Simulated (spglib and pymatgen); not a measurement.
**BiAu2 in Fd-3m**

Space group Fd-3m, origin choice 1 (No. 227); a = b = c = 8.0265 Å, α = β = γ = 90.00°

```tsv
atom	site	symmetry	x	y	z
Bi	8b	-43m	0.5000	0.5000	0.5000
Au	16c	.-3m	0.1250	0.1250	0.1250
```

**Question.** Do the factor-group analysis of the Γ-point phonons.

**Answer.** Point group m-3m, 6 atoms in the primitive cell, 18 modes. Γ = T2g + A2u + Eu + 3T1u + T2u. Acoustic: T1u. IR active: 2T1u. Raman active: T2g. Silent: A2u + Eu + T2u. (Labels as in phonopy's character tables, standard setting.)

The structure is the DFT-relaxed one (GGA, GGA+U or r2SCAN) of Materials Project entry mp-570113. Analysis: spglib and pymatgen, 0.01 Å.
